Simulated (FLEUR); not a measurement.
## Cu/1 ML Fe on Cu(001), 2 substrate layers: which magnetic order is lowest

Wanted: the moments of Cu/1 ML Fe on Cu(001), 2 substrate layers and the energy of each order that was tried.

Method: PBEsol; all-electron FLAPW film, Dirac cores, scalar-relativistic bands, in FLEUR MaX-R8.1.

### Step 1. The structure

The cell holds 4 atoms: 3 Cu and 1 Fe. Cell: a = 2.556 Å, b = 2.556 Å, c = 19.371 Å, α = 90.0°, β = 90.0°, γ = 90.0°. Pseudomorphic film on a typed substrate lattice, hard-sphere layer spacings, unrelaxed. Vacuum lies along c.

Coordinates:

```xyz
4
Lattice="2.5562 0.0000 0.0000 0.0000 2.5562 0.0000 0.0000 0.0000 19.3711" Properties=species:S:1:pos:R:3
Cu    0.0000    0.0000    7.0000
Cu    1.2781    1.2781    8.8075
Fe    0.0000    0.0000   10.5893
Cu    1.2781    1.2781   12.3711
```

### Step 2. Run 1 (ferro +)

The parallel start is the test of whether parallel moments hold.

inpgen writes inp.xml from crystal.txt; cutoffs, mixing, functional, smearing and local orbitals are then set in the file. The k list default-1 (kpts.xml, not shown) is a Γ-centred 10×10×1 mesh; where the ranks do not divide the number of points, some are split in two of half the weight.

inp.xml

```
<?xml version="1.0" encoding="UTF-8" standalone="no"?>
<fleurInput fleurInputVersion="0.39">
   <comment>
      FeCu3
   </comment>
   <calculationSetup>
      <cutoffs Kmax="3.6" Gmax="10.8" GmaxXC="10.8" numbands="0"/>
      <scfLoop itmax="120" minDistance="0.00002" maxIterBroyd="15" imix="Anderson" alpha="0.03" precondParam="0.0" spinf="2.0" sdNocoIR="T"/>
      <coreElectrons ctail="T" frcor="F" kcrel="0" coretail_lmax="0"/>
      <xcFunctional name="PBEs" relativisticCorrections="F"/>
      <magnetism jspins="2"/>
      <soc l_soc="F" theta="0.0" phi="0.0" spav="F"/>
      <expertModes spex="0" secvar="F"/>
      <geometryOptimization l_f="F" forcealpha="1.0" forcemix="BFGS" epsdisp="0.00001" epsforce="0.00001"/>
      <ldaU l_linMix="F" mixParam="0.05" spinf="1.0"/>
   </calculationSetup>
   <cell>
      <bzIntegration valenceElectrons="49.0" mode="hist" fermiSmearingEnergy="0.00183747">
         <kPointListSelection listName="default-1"/>
         <xi:include xmlns:xi="http://www.w3.org/2001/XInclude" href="kpts.xml"> </xi:include>
      </bzIntegration>
      <xi:include xmlns:xi="http://www.w3.org/2001/XInclude" href="sym.xml"> </xi:include>
      <filmLattice scale="1.0" dVac="15.51" dTilda="18.01">
         <bravaisMatrixFilm>
            <row-1>    4.8305009121673983     0.0000000000000000</row-1>
            <row-2>    0.0000000000000000     4.8305009121673983</row-2>
         </bravaisMatrixFilm>
         <vacuumEnergyParameters vacuum="1" spinUp="-.25" spinDown="-.25"/>
         <vacuumEnergyParameters vacuum="2" spinUp="-.25" spinDown="-.25"/>
      </filmLattice>
   </cell>
   <atomSpecies>
      <species name="Copper (Cu)" element="Cu" atomicNumber="29">
         <mtSphere radius="2.28" gridPoints="753" logIncrement="0.016"/>
         <atomicCutoffs lmax="8" lnonsphr="6"/>
         <electronConfig flipSpins="F">
            <coreConfig>(1s1/2) (2s1/2) (2p1/2) (2p3/2) (3s1/2) (3p1/2) (3p3/2)</coreConfig>
            <valenceConfig>(4s1/2) (3d3/2) (3d5/2)</valenceConfig>
            <stateOccupation state="(4s1/2)" spinUp="0.500000" spinDown="0.500000"/>
         </electronConfig>
         <energyParameters s="4" p="4" d="3" f="4"/>
      </species>
      <species name="Iron (Fe) 2.801" element="Fe" atomicNumber="26">
         <mtSphere radius="2.28" gridPoints="753" logIncrement="0.016"/>
         <atomicCutoffs lmax="8" lnonsphr="6"/>
         <electronConfig flipSpins="F">
            <coreConfig>(1s1/2) (2s1/2) (2p1/2) (2p3/2)</coreConfig>
            <valenceConfig>(3s1/2) (3p1/2) (3p3/2) (4s1/2) (3d3/2) (3d5/2)</valenceConfig>
            <stateOccupation state="(3d3/2)" spinUp="1.4005" spinDown="0.9995"/>
            <stateOccupation state="(3d5/2)" spinUp="3.0" spinDown="0.6"/>
         </electronConfig>
         <energyParameters s="4" p="4" d="3" f="4"/>
         <lo type="SCLO" l="0" n="3" eDeriv="0"/>
         <lo type="SCLO" l="1" n="3" eDeriv="0"/>
      </species>
   </atomSpecies>
   <atomGroups>
      <atomGroup species="Copper (Cu)">
         <filmPos label="                   1">.0000000000 .0000000000 -5.0750017578</filmPos>
         <force calculate="T" relaxXYZ="TTT"/>
      </atomGroup>
      <atomGroup species="Copper (Cu)">
         <filmPos label="                   2">1.000/2.000 1.000/2.000 -1.6593196287</filmPos>
         <force calculate="T" relaxXYZ="TTT"/>
      </atomGroup>
      <atomGroup species="Iron (Fe) 2.801">
         <filmPos label="                   3">.0000000000 .0000000000 1.7078227615</filmPos>
         <force calculate="T" relaxXYZ="TTT"/>
      </atomGroup>
      <atomGroup species="Copper (Cu)">
         <filmPos label="                   4">1.000/2.000 1.000/2.000 5.0750017578</filmPos>
         <force calculate="T" relaxXYZ="TTT"/>
      </atomGroup>
   </atomGroups>
   <output dos="F" band="F" slice="F">
      <bandDOS minEnergy="-.5*Htr" maxEnergy="0.5*Htr" sigma="0.015" storeEVData="T"/>
      <plotting iplot="0" polar="F">
         <plot TwoD="T" vec1="  1.0  0.0  0.0" vec2="  0.0  1.0  0.0" vec3="  0.0  0.0  1.0" zero="  0.0  0.0 -0.5" file="plot"/>
      </plotting>
      <moessbauerParams electricFieldGradient="F" isomerShift="F" coreHyperfine="F" valenceHyperfine="F"/>
   </output>
</fleurInput>
```

crystal.txt

```
FeCu3
&input film=T cartesian=F /
2.55619100000  0.00000000000  0.00000000000
0.00000000000  2.55619100000  0.00000000000
0.00000000000  0.00000000000  1.00000000000
1.8897261246
1.0 1.0 1.0

4
29 0.00000000000  0.00000000000  -5.07500175775
29 0.50000000000  0.50000000000  -1.65931962865
26 0.00000000000  0.00000000000  1.70782276148 : 2.801
29 0.50000000000  0.50000000000  5.07500175775

&kpt div1=10 div2=10 div3=1 gamma=T /
```

Launch:

```bash
> OMP_NUM_THREADS=1 inpgen -f crystal.txt > inpgen.log  # inp.xml is then edited as shown
> OMP_NUM_THREADS=1 mpirun -n 4 fleur_MPI > fleur.log
```

The log of the run:

```text
Welcome to FLEUR        (www.flapw.de)
      MaX-Release 8.1          (www.max-centre.eu)

 ========== k-point set info ==========
 Selected k-point list: default-1
 k-point list type: mesh
 0 x 0 x 0
 Number of k points: 24

 ------------Calculation Setup---------------------------
 Number of MPI-tasks      :            4
 Number of PE/node        :            4
 Number of OMP-threads    :            1
 k-points in parallel     :            4
 pe's per k-point         :            1
 No of k-point loops      :            6
 Eigenvalue solver        :       lapack
 Number of basis functions:          366
 Approximate size of matrices (H+S) per k-point:         0.004 GB
 --------------------------------------------------------
 Iteration:     1   Distance:      95.31979823 me/bohr^3
 Iteration:     2   Distance:     117.23603831 me/bohr^3
 Iteration:     3   Distance:      31.23948860 me/bohr^3
 Iteration:     4   Distance:      22.43862117 me/bohr^3
 Iteration:     5   Distance:      11.86228600 me/bohr^3
 Iteration:     6   Distance:       9.77842656 me/bohr^3
 Iteration:     7   Distance:       7.09779151 me/bohr^3
 Iteration:     8   Distance:       7.92438111 me/bohr^3
 Iteration:     9   Distance:       7.54526117 me/bohr^3
 Iteration:    10   Distance:       3.83817640 me/bohr^3
[... 23 iterations left out ...]
 Iteration:    34   Distance:       0.00423150 me/bohr^3
 Iteration:    35   Distance:       0.00137476 me/bohr^3
 Iteration:    36   Distance:       0.00051508 me/bohr^3
 Iteration:    37   Distance:       0.00047722 me/bohr^3
 Iteration:    38   Distance:       0.00019385 me/bohr^3
 Iteration:    39   Distance:       0.00005872 me/bohr^3
 Iteration:    40   Distance:       0.00003116 me/bohr^3
 Iteration:    41   Distance:       0.00002845 me/bohr^3
 Iteration:    42   Distance:       0.00003249 me/bohr^3
 Iteration:    43   Distance:       0.00000651 me/bohr^3

 ********************************************************************
 Run finished successfully
 Stop message:
   all done
 ********************************************************************

--- out.xml (last complete iteration) ---
<iteration numberForCurrentRun="   43" overallNumber="   43">
         [... left out ...]
         <bandgap value="0.0243107972" units="eV"/>
         <sumValenceSingleParticleEnergies value="-30.1996433497" units="Htr"/>
         <FermiEnergy value="-0.1648999354" units="Htr"/>
         <valenceDensity>
            <mtCharges spin="1">
               <mtCharge atomType="1" total="4.9557002" s="0.2201392" p="0.1257683" d="4.6022314" f="0.0057463"/>
               <mtCharge atomType="2" total="5.0647527" s="0.2291705" p="0.1947036" d="4.6271270" f="0.0105325"/>
               <mtCharge atomType="3" total="8.6969743" s="1.1842083" p="3.1647948" d="4.3330591" f="0.0115297"/>
               <mtCharge atomType="4" total="5.0209401" s="0.2284375" p="0.1393591" d="4.6436118" f="0.0071814"/>
            </mtCharges>
            <mtCharges spin="2">
               <mtCharge atomType="1" total="4.9710931" s="0.2233900" p="0.1263410" d="4.6137113" f="0.0058447"/>
               <mtCharge atomType="2" total="5.0079108" s="0.2453417" p="0.2177658" d="4.5328017" f="0.0093810"/>
               <mtCharge atomType="3" total="6.0734296" s="1.1735873" p="3.1622859" d="1.7242407" f="0.0103652"/>
               <mtCharge atomType="4" total="4.9450420" s="0.2419712" p="0.1527997" d="4.5426611" f="0.0058911"/>
            </mtCharges>
            <spinDependentCharge spin="1" total="25.8598755" interstitial="2.0332606" mtSpheres="23.7383671" vacuum1="0.0452337" vacuum2="0.0430141"/>
            <spinDependentCharge spin="2" total="23.1401247" interstitial="2.0600552" mtSpheres="20.9974755" vacuum1="0.0401863" vacuum2="0.0424077"/>
            <totalCharge value="49.0000002229"/>
         </valenceDensity>
         [... left out ...]
         <allElectronCharges>
            <spinDependentCharge spin="1" total="57.8598755" interstitial="2.0404532" mtSpheres="55.7311455" vacuum1="0.0452481" vacuum2="0.0430286"/>
            <spinDependentCharge spin="2" total="55.1401247" interstitial="2.0672984" mtSpheres="52.9902031" vacuum1="0.0402010" vacuum2="0.0424222"/>
            <totalCharge value="113.0000001736"/>
         </allElectronCharges>
         <magneticMomentsInMTSpheres units="muBohr">
            <globalMagMoment atomType="1" vec="0.00000   0.00000  -0.01539"/>
            <localMagMoment atomType="1" vec="0.00000   0.00000  -0.01539"/>
            <globalMagMoment atomType="2" vec="0.00000   0.00000   0.05687"/>
            <localMagMoment atomType="2" vec="0.00000   0.00000   0.05687"/>
            <globalMagMoment atomType="3" vec="0.00000   0.00000   2.62354"/>
            <localMagMoment atomType="3" vec="0.00000   0.00000   2.62354"/>
            <globalMagMoment atomType="4" vec="0.00000   0.00000   0.07592"/>
            <localMagMoment atomType="4" vec="0.00000   0.00000   0.07592"/>
         </magneticMomentsInMTSpheres>
         <moessbauerParams unitsHFF="kG" unitsIS="e/bohr^3" unitsEFG="Htr/bohr^2">
         </moessbauerParams>
         <totalEnergy value="    -6232.6663491504" units="Htr">
            <sumOfEigenvalues value="    -3623.9844352614">
               <coreElectrons value="-3593.7847919117"/>
               <valenceElectrons value="-30.1996433497"/>
            </sumOfEigenvalues>
            <densityCoulombPotentialIntegral value="-9626.6299133300"/>
            <densityEffectivePotentialIntegral value="-9958.8369133802"/>
            <chargeDenXCDenIntegral value="-253.4759775373"/>
            <FockExchangeEnergyValence value="0.0000000000"/>
            <FockExchangeEnergyCore value="0.0000000000"/>
            <atomTypeDependentContributions atomType="1">
               <electronNucleiInteractionDifferentMTs value="1988.0702253685"/>
               <MadelungTerm value="-4.6511091531"/>
            </atomTypeDependentContributions>
            <atomTypeDependentContributions atomType="2">
               <electronNucleiInteractionDifferentMTs value="1988.8859451691"/>
               <MadelungTerm value="-3.5300650870"/>
            </atomTypeDependentContributions>
            <atomTypeDependentContributions atomType="3">
               <electronNucleiInteractionDifferentMTs value="1518.5153766185"/>
               <MadelungTerm value="-4.4897617607"/>
            </atomTypeDependentContributions>
            <atomTypeDependentContributions atomType="4">
               <electronNucleiInteractionDifferentMTs value="1988.2748860433"/>
               <MadelungTerm value="-4.3105238668"/>
            </atomTypeDependentContributions>
            <tkbTimesEntropy value="0.0008661132"/>
            <freeEnergy value="-6232.6672152636"/>
            <extrapolationTo0K value="-6232.6667822070"/>
         </totalEnergy>
         <densityConvergence units="me/bohr^3">
            <chargeDensity spin="1" distance="0.0000032476"/>
            <chargeDensity spin="2" distance="0.0000041489"/>
            <overallChargeDensity distance="0.0000065052"/>
            <spinDensity distance="0.0000036336"/>
         </densityConvergence>
      </iteration>
```

It took 91 s on 4 MPI ranks of Arm Neoverse V1, shared host; peak memory 0.33 GiB.

Spin moment in the muffin-tin sphere by atom:

```csv
atom,spin moment in the muffin-tin sphere (μB)
Cu1,-0.02
Cu2,0.06
Fe3,2.62
Cu4,0.08
```

Read from the output:

* free energy: -169599.5149 eV
* program's band gap on this mesh (in a metal only a level spacing): 0.02431 eV
* magnetization: 2.720 μB
* final state: ferromagnetic

After 43 cycles the largest moment stands at 2.62 μB.

[end of part 1 of 3]

[Logs and program files are shortened in this print: banners, set-up blocks, solver, clock and traceback lines can be left out without a mark of their own.]

[Logs are printed without paths, hosts, clocks, repeated set-up lines and the standing remarks that a program may print on its own settings, such as how far it seeks lower states.]

[Hosts, paths, dates, database ids (printed as entryN), source tags and the programs' standing remarks are cut or masked in the printed files.]

[Where a cell is said to come from a database of computed structures, the database is the Materials Project.]
